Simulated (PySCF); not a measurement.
Gas-phase reaction: BCl2NH2 + H2BNH2 ⇌ BH2Cl + 2 NH2 + BCl

Energies from PySCF (xtb for GFN2), thermal terms from the rigid-rotor harmonic-oscillator model, ideal gas at 1 bar. † marks an energy on the PBE0/def2-TZVP geometry and frequencies; other levels use their own. CCSD(T) freezes the core. 6-31G* has spherical d functions here. Open shells (unrestricted): NH2 (multiplicity 2); the rest are closed-shell singlets. GFN2 has no spin-polarisation term. B3LYP is the form with VWN-RPA correlation. BCl2NH2, H2BNH2, BH2Cl: computed as isolated molecules; such fragments, hydroxides, amides, oligomers or adducts are transient or little studied in the gas. CCSD(T) isn't extrapolated to the basis-set limit; its ΔH°(298 K) is 952.2 kJ in def2-SVP and 940.9 kJ in def2-TZVPP. The harmonic model lacks anharmonicity and excited electronic states, which grow with temperature; levels with a mode under 35 cm⁻¹ are left out. Internal rotation in BCl2NH2 is treated as a harmonic vibration of one conformer, which makes the entropy rough.

ΔH° and ΔS° at 298 K: B3LYP/def2-TZVP† 950 kJ, 315 J/K; CCSD(T)/def2-SVP† 952 kJ, 315 J/K; CCSD(T)/def2-TZVPP† 941 kJ, 315 J/K; GFN2-xTB 1102 kJ, 307 J/K; HF/6-31G* 786 kJ, 317 J/K; M06-2X/def2-TZVP† 996 kJ, 315 J/K.

### Question
With the heat capacities included, give log10 K (1 bar) at 500, 800, 1200, 1400, 1800 K from B3LYP/def2-TZVP†, CCSD(T)/def2-SVP†, CCSD(T)/def2-TZVPP†, GFN2-xTB, HF/6-31G*, M06-2X/def2-TZVP†.

### Answer
```json
[
 {"T (K)": "500", "B3LYP/def2-TZVP†": "-82.7", "CCSD(T)/def2-SVP†": "-83.0", "CCSD(T)/def2-TZVPP†": "-81.8", "GFN2-xTB": "-99.0", "HF/6-31G*": "-65.5", "M06-2X/def2-TZVP†": "-87.5"},
 {"T (K)": "800", "B3LYP/def2-TZVP†": "-45.4", "CCSD(T)/def2-SVP†": "-45.6", "CCSD(T)/def2-TZVPP†": "-44.9", "GFN2-xTB": "-55.9", "HF/6-31G*": "-34.6", "M06-2X/def2-TZVP†": "-48.5"},
 {"T (K)": "1200", "B3LYP/def2-TZVP†": "-24.9", "CCSD(T)/def2-SVP†": "-25.0", "CCSD(T)/def2-TZVPP†": "-24.5", "GFN2-xTB": "-32.0", "HF/6-31G*": "-17.6", "M06-2X/def2-TZVP†": "-26.9"},
 {"T (K)": "1400", "B3LYP/def2-TZVP†": "-19.0", "CCSD(T)/def2-SVP†": "-19.1", "CCSD(T)/def2-TZVPP†": "-18.7", "GFN2-xTB": "-25.2", "HF/6-31G*": "-12.7", "M06-2X/def2-TZVP†": "-20.7"},
 {"T (K)": "1800", "B3LYP/def2-TZVP†": "-11.3", "CCSD(T)/def2-SVP†": "-11.3", "CCSD(T)/def2-TZVPP†": "-11.0", "GFN2-xTB": "-16.2", "HF/6-31G*": "-6.3", "M06-2X/def2-TZVP†": "-12.6"}
]
```
